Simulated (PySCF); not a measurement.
Ga(F)2(Me)(OH2) (CH5F2GaO), SMILES O.[CH3][Ga]([F])[F] (of its parts, which are bonded in the computed structure), neutral, multiplicity 1.

Coordinates come from a B3LYP-D3(BJ)/def2-SVP optimisation. The structure was generated by enumeration; whether it is a known compound was not checked.

Level of theory: PBE/def2-TZVP in PySCF.

Gas-phase values at a fixed geometry.

Question: Estimate the frontier levels, gap, dipole moment and polarisability. (Estimate from the structure and the level; the computed values follow.)

Answer: 
highest occupied level: -7.49 eV
lowest empty level: -1.12 eV
orbital gap: 6.37 eV
dipole moment: 2.65 D
quadrupole, principal values (traceless, Buckingham form, about the centre of nuclear charge): -7.23, -5.80, 13.03 D·Å
mean static polarisability: 46.1 bohr³ (6.84 Å³)
polarisability, principal values: 41.1, 42.9, 54.4 bohr³
